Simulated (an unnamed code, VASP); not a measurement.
# NaSrI3 in two plane-wave programs, part 2 of 2

Aim: how closely do two programs agree when they are given the same cell, functional and k mesh? The cell is generated by rule, not measured, and may not be a known phase. The cell is taken from a series of runs on this material, whose earlier steps may have relaxed, scaled, displaced or heated it; both programs get it as it stands.

VASP 6.6.1 and the unnamed code.

So far: The structure; VASP: dielectric response, PBEsol.

The structure was built from a prototype and need not be the compound's stable phase.

## 3. The unnamed code: dielectric response, PBEsol

Level of this step: the unnamed code beside VASP: Kohn-Sham DFT, plane waves, PBEsol (unnamed code).

The unnamed code runs on its default PAW (the set named soft_2) files.

The same cell, functional and mesh now go to the unnamed code, which takes its cutoff from its data sets.

Input file input.yaml:

```yaml
crystal:
  lattice:
    - [6.3036929043, 0.0, 0.0]
    - [0.0, 6.3036929043, 0.0]
    - [0.0, 0.0, 6.3036929043]
  atoms:
    - { symbol: Na, position: [0.0, 0.0, 0.0] }
    - { symbol: Sr, position: [0.5, 0.5, 0.5] }
    - { symbol: I, position: [0.5, 0.5, 0.0] }
    - { symbol: I, position: [0.5, 0.0, 0.5] }
    - { symbol: I, position: [0.0, 0.5, 0.5] }
kpoints:
  mp_grid: { grid: [4, 4, 4] }
hamiltonian:
  xc: pbesol
scf:
  occupations: { method: fixed }
dielectric: {}
```

The run is started by

```sh
$ dft run input.yaml --threads 4 --pin off --max-ram 17510MiB --backend cpu --events-out ev --progress --plain --runs-dir out
```

Numbers of over 12 decimals in the logs are rounded to 6 here.

What it wrote:

```text
Engine: dft, aarch64-unknown-linux-gnu
Pseudopotentials: kind: paw
Pseudopotential: Na, paw, valence charge 9, recommended cutoff 420 eV (normal), Na.paw
Pseudopotential: Sr, paw, valence charge 10, recommended cutoff 420 eV (normal), Sr.paw
Pseudopotential: I, paw, valence charge 17, recommended cutoff 420 eV (normal), I.paw
Functional definition: PBEsol
  exchange = pbesol_x
  correlation = pbesol_c
Crystal: 5 atoms, lattice volume = 250.487 Å³
Basis set: ecut = 420 eV, 4945 PW (Γ), exchange–correlation on 90×90×90 points (8 copies of the dense FFT grid, shifted against one another)
Bands: 42, of which v1, the nominal top of the filled ones, is band 35 counted from 1 (34 counted from 0)
Symmetry: 48 space group operations
k-points: 18 of 64 (irreducible under 8 space group operations, time reversal used)
Non-local potential: Na, projectors of the file, l = 0: 3, l = 1: 2, l = 2: 1
Non-local potential: Sr, projectors of the file, l = 0: 3, l = 1: 2, l = 2: 2
Non-local potential: I, projectors of the file, l = 0: 2, l = 1: 2, l = 2: 2, l = 3: 2
PAW form: soft (Blöchl's): semilocal exchange-correlation on the pseudo side does not see the compensation charge
PAW frozen core: Na, regenerated for the run's functional, and the local potential with it (the file was generated under x = pbe(κ = 0.804, μ = 0.219515), c = pbe(β = 0.066725))
PAW frozen core: Sr, regenerated for the run's functional, and the local potential with it (the file was generated under x = pbe(κ = 0.804, μ = 0.219515), c = pbe(β = 0.066725))
PAW frozen core: I, regenerated for the run's functional, and the local potential with it (the file was generated under x = pbe(κ = 0.804, μ = 0.219515), c = pbe(β = 0.066725))
PAW one-centre angular grid: Na, 110 points (default); XC on 64 Gauss nodes
PAW one-centre angular grid: Sr, 110 points (default); XC on 64 Gauss nodes
PAW one-centre angular grid: I, 590 points (default); XC on 64 Gauss nodes
Initial density: superposition of atomic densities (neutral atoms: chi_scale 0, normalization atom), corrected by the library's trained network
Initial wavefunctions: pseudopotential atomic-orbital guess
Functional: x = pbesol(κ = 0.804, μ = 0.123457), c = pbesol(β = 0.046)
SCF iter   1: F=—  HF=-27271.400921 eV  |F-HF|=—  |Δ(HF+E_count)|=         —  Δρ=1.68e-3  dr2=5.71e-3  ethr=1.77e-3  ⟨swp⟩=7.0  Hψ=2881  notcnv=0  defer=78
preconditioner: auto → Resta (q_TF=auto, 2.206 Å⁻¹)  ε∞=2.8  [insulator: Δε(μ)=2.458 eV  Ē_g=8.611 eV  n_scr=32 (ndim 8)  ℏωp=11.5 eV  f_vac=0.279  ε∞_Penn≈2.8]
SCF iter   2: F=—  HF=-27271.402182 eV  |F-HF|=—  |Δ(HF+E_count)|=   1.26e-3  Δρ=7.89e-4  dr2=1.60e-3  ethr=8.15e-6  ⟨swp⟩=3.7  Hψ=1767  notcnv=0  defer=89
SCF iter   3: F=—  HF=-27271.403082 eV  |F-HF|=—  |Δ(HF+E_count)|=   8.99e-4  Δρ=2.12e-4  dr2=1.17e-4  ethr=2.29e-6  ⟨swp⟩=3.4  Hψ=1011  notcnv=0  defer=84
SCF iter   4: F=—  HF=-27271.403280 eV  |F-HF|=—  |Δ(HF+E_count)|=   1.98e-4  Δρ=5.39e-5  dr2=1.38e-5  ethr=1.67e-7  ⟨swp⟩=2.1  Hψ=1078  notcnv=0  defer=84
SCF iter   5: F=—  HF=-27271.403294 eV  |F-HF|=—  |Δ(HF+E_count)|=   1.45e-5  Δρ=2.41e-5  dr2=2.29e-6  ethr=1.97e-8  ⟨swp⟩=2.0  Hψ=1350  notcnv=0  defer=83
SCF iter   6: F=—  HF=-27271.403253 eV  |F-HF|=—  |Δ(HF+E_count)|=   4.08e-5  Δρ=5.79e-6  dr2=2.88e-7  ethr=3.26e-9  ⟨swp⟩=2.0  Hψ=1361  notcnv=0  defer=80
SCF iter   7: F=—  HF=-27271.403254 eV  |F-HF|=—  |Δ(HF+E_count)|=   1.43e-7  Δρ=1.70e-6  dr2=1.51e-8  ethr=4.12e-10  ⟨swp⟩=2.0  Hψ=1047  notcnv=0  defer=80
SCF iter   8: F=—  HF=-27271.403254 eV  |F-HF|=—  |Δ(HF+E_count)|=   1.14e-8  Δρ=4.72e-7  dr2=8.73e-10  ethr=2.16e-11  ⟨swp⟩=2.0  Hψ=1061  notcnv=0  defer=80
SCF iter   9: F=-27271.403254 eV  HF=-27271.403254 eV  |F-HF|=1.82e-11  |Δ(HF+E_count)|=  5.42e-10  Δρ=1.30e-7  dr2=8.53e-11  ethr=1.00e-12  ⟨swp⟩=16.9  Hψ=4251  notcnv=0
SCF 1 converged in 9 iterations: F = -27271.403254 eV  dr2 = 8.53e-11
  greatest PAW one-centre occupation: 0.999 electrons in one spin orbital (limit 2), on the Na atom at site 0 (counted from 0), in its partial waves of l = 0
DFPT response loops at Γ: preconditioner auto → none (the input reference at scf.mixing.eps_inf says where Resta's filter doesn't serve); β = 0.50; Broyden in place of MSR1
── the response to a field inside a basis, on 4×4×4 k-points: an SCF that follows is theirs, and a resumed run solves both again ──
Bands: 36, of which v1, the nominal top of the filled ones, is band 35 counted from 1 (34 counted from 0)
k-points: 4 of 64
Initial density: handed on by an earlier stage of this run
Initial wavefunctions: pseudopotential atomic-orbital guess (no wavefunctions were taken with the density)
Eigensolver: Dense (4 Hₖ)
SCF iter   1: F=—  HF=-27271.350204 eV  |F-HF|=—  |Δ(HF+E_count)|=         —  Δρ=1.28e-4  dr2=1.09e-5  ethr=1.00e-1
preconditioner: auto → Resta (q_TF=auto, 2.206 Å⁻¹)  ε∞=3.8  [insulator: Δε(μ)=2.874 eV  Ē_g=6.837 eV  n_scr=32 (ndim 8)  ℏωp=11.5 eV  f_vac=0.276  ε∞_Penn≈3.8]
SCF iter   2: F=—  HF=-27271.350213 eV  |F-HF|=—  |Δ(HF+E_count)|=   9.46e-6  Δρ=6.76e-5  dr2=4.07e-6  ethr=1.56e-8
SCF iter   3: F=—  HF=-27271.350219 eV  |F-HF|=—  |Δ(HF+E_count)|=   5.29e-6  Δρ=8.86e-6  dr2=1.59e-7  ethr=5.82e-9
SCF iter   4: F=-27271.350219 eV  HF=-27271.350219 eV  |F-HF|=2.81e-8  |Δ(HF+E_count)|=   1.97e-7  Δρ=2.39e-6  dr2=2.34e-8  ethr=2.28e-10
SCF 1 converged in 4 iterations: F = -27271.350219 eV  dr2 = 2.34e-8
DFPT response loops at Γ: mixed as the last ones told, above
SCF converged after 9 iterations
Free energy (F): -27271.403254 eV
Harris-Foulkes:  -27271.403254 eV  (|F-HF|=1.82e-11)
Internal energy: -27271.403254 eV  (E = F + TS)
E sigma→0 (E₀):  -27271.403254 eV
Fermi energy:    2.075213 eV
--- Per-component energies (eV) ---
  E_band       = -1649.132965
  E_kinetic    = 933.265236
  E_local      = -9539.323851  (includes V_loc(G=0)·N_el)
  E_nonlocal   = 54.251799
  E_hartree    = 4417.052051
  E_xc         = -590.632940
  E_vxc        = -595.226731  (∫ρ·V_xc dr)
  E_paw        = -17110.151566  (= ΣΔE_a)
  E_vpaw       = -1336.203763  (= ΣTr[D̂ρ^β])
  E_aug_tail   = 0.000012  (compensation charges beyond the density's cutoff)
  E_ewald      = -5437.289462
  E_core_change = 1.425467  (= ΣΔE_core)
  E_smearing   = -0.000000  (= −TS)
  E_closure    = -0.000000  (closes the sum)
  Σ components = -27271.403254   (vs F -27271.403254, Δ=0.00e0)
--- Band table (eV; the first three rows and the last of 18) ---
  k-point 0: bands = [... 31 lower, 1.5135, 1.7972, 1.7972, 1.7972, 4.5054, 6.1374, 6.1374, 6.1374, ... 3 higher]
  k-point 1: bands = [... 31 lower, 1.3702, 1.4513, 1.7309, 1.7309, 4.9733, 6.1863, 6.6666, 6.6666, ... 3 higher]
  k-point 2: bands = [... 31 lower, 1.1408, 1.3920, 1.7092, 1.7092, 5.6915, 6.2388, 6.4818, 7.3384, ... 3 higher]
  k-point 17: bands = [... 31 lower, 0.6712, 2.0752, 2.0752, 2.0752, 4.9515, 7.8079, 7.8079, 7.8079, ... 3 higher]
--- Dielectric response (ions clamped): 3 representative field directions + reference, inside a basis on a mesh of 64 k-points (Σ response iterations 18) ---
  ε∞ (high-frequency dielectric tensor):
        3.169555    -0.000000     0.000000
       -0.000000     3.169555     0.000000
        0.000000     0.000000     3.169555
  Born effective charges Z* (e; rows j = field, columns β = displacement):
    site 0:
         1.42790   -0.00000   -0.00000
        -0.00000    1.42790    0.00000
         0.00000    0.00000    1.42790
    site 1:
         2.47855   -0.00000   -0.00000
        -0.00000    2.47855    0.00000
         0.00000    0.00000    2.47855
    site 2:
        -0.88631    0.00000   -0.00000
        -0.00000   -0.88631    0.00000
        -0.00000    0.00000   -2.13383
    site 3:
        -0.88631    0.00000    0.00000
         0.00000   -2.13383    0.00000
         0.00000    0.00000   -0.88631
    site 4:
        -2.13383   -0.00000   -0.00000
        -0.00000   -0.88631    0.00000
         0.00000    0.00000   -0.88631
  Z* charge neutrality: 1.681e-2 e pre-enforcement
  solved inside a basis spanned on kpoints, on 4×4×4 k-points, its susceptibility summed on 8×8×8: ε∞ is read to err by 1.0e-2, Z* by 2.4e-2 e (field_mesh: kpoints solves on kpoints); Z* is corrected for what the basis lacks
```

Elapsed: 39 s, on 4 threads of Arm Neoverse V1, shared host; peak memory 1.2 GiB.

## 4. Comparison

Known differences besides the potentials themselves: fixed occupations in the unnamed code, narrow Gaussian smearing in VASP; VASP's response is taken on the typed mesh, the unnamed code refines its own for the field response alone; the data sets hold 70 valence electrons in the unnamed code (on its default PAW (the set named soft_2) files) and 38 in VASP; the cutoff is 420 eV in the unnamed code and 400 eV in VASP; the unnamed code makes its cores anew for this functional, VASP keeps those of its PBE data sets. Total energies have different zeros and are not compared.

Compared:

| quantity | unnamed code | VASP | difference |
| --- | --- | --- | --- |
| ε∞ xx | 3.17 | 3.19 | -0.62 % |
| ε∞ yy | 3.17 | 3.19 | -0.62 % |
| ε∞ zz | 3.17 | 3.19 | -0.62 % |
| Born charge of Na1 (mean of the diagonal) (e) | 1.43 | 1.44 | -0.01 |
| Born charge of Sr2 (mean of the diagonal) (e) | 2.48 | 2.48 | 0.00 |
| Born charge of I3 (mean of the diagonal) (e) | -1.30 | -1.31 | 0.00 |

## 5. What came out

```
difference in ε∞ xx (dielectric response, PBEsol) : -0.62 %
```

**Reading.** The difference in ε∞ xx is -0.62 % (dielectric response, PBEsol), within the 5 % picked in this series as the mark of a large difference. The data sets hold unlike numbers of valence electrons (70 in the unnamed code and 38 in VASP), so part of the differences may come from the potentials. 1 further pair of this series is not shown here. Such differences can come from data sets, numerical settings and the points named under the comparisons, not from the functional's error against experiment.

[Lines on the potential files, build, host, timing and source positions are cut from VASP's logs without a mark.]

[Logs are printed without paths, hosts, clocks, repeated set-up lines and the standing remarks that a program may print on its own settings, such as how far it seeks lower states.]

[Hosts, paths, dates, database ids (printed as entryN), source tags and the programs' standing remarks are cut or masked in the printed files.]

[VASP runs that did not converge can be left out without a line of their own.]
